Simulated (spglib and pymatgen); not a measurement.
# K2DyCl5 in Pnma

Space group Pnma (No. 62); a = 12.665 Å, b = 8.545 Å, c = 7.917 Å, α = 90.00°, β = 90.00°, γ = 90.00°

```tsv
atom	site	symmetry	x	y	z
K	8d	1	0.1715	0.0054	0.5567
Dy	4c	.m.	0.0050	0.2500	0.0752
Cl	4c	.m.	0.3003	0.2500	0.3434
Cl	4c	.m.	0.1773	0.2500	0.8817
Cl	4c	.m.	0.0099	0.2500	0.4169
Cl	8d	1	0.0726	0.5436	0.1650
```

**Question.** Generate every atomic position in the conventional cell.

**Answer.** 32 atoms, in fractional coordinates:

```
atom       x       y       z
----  ------  ------  ------
K     0.1715  0.0054  0.5567
K     0.1715  0.4946  0.5567
K     0.3285  0.5054  0.0567
K     0.3285  0.9946  0.0567
K     0.6715  0.0054  0.9433
K     0.6715  0.4946  0.9433
K     0.8285  0.5054  0.4433
K     0.8285  0.9946  0.4433
Dy    0.0050  0.2500  0.0752
Dy    0.4950  0.7500  0.5752
Dy    0.5050  0.2500  0.4248
Dy    0.9950  0.7500  0.9248
Cl    0.1997  0.7500  0.8434
Cl    0.3003  0.2500  0.3434
Cl    0.6997  0.7500  0.6566
Cl    0.8003  0.2500  0.1566
Cl    0.1773  0.2500  0.8817
Cl    0.3227  0.7500  0.3817
Cl    0.6773  0.2500  0.6183
Cl    0.8227  0.7500  0.1183
Cl    0.0099  0.2500  0.4169
Cl    0.4901  0.7500  0.9169
Cl    0.5099  0.2500  0.0831
Cl    0.9901  0.7500  0.5831
Cl    0.0726  0.5436  0.1650
Cl    0.0726  0.9564  0.1650
Cl    0.4274  0.0436  0.6650
Cl    0.4274  0.4564  0.6650
Cl    0.5726  0.5436  0.3350
Cl    0.5726  0.9564  0.3350
Cl    0.9274  0.0436  0.8350
Cl    0.9274  0.4564  0.8350
```

Structure: Materials Project mp-1212062, relaxed with DFT. By spglib and pymatgen, symprec 0.01 Å.
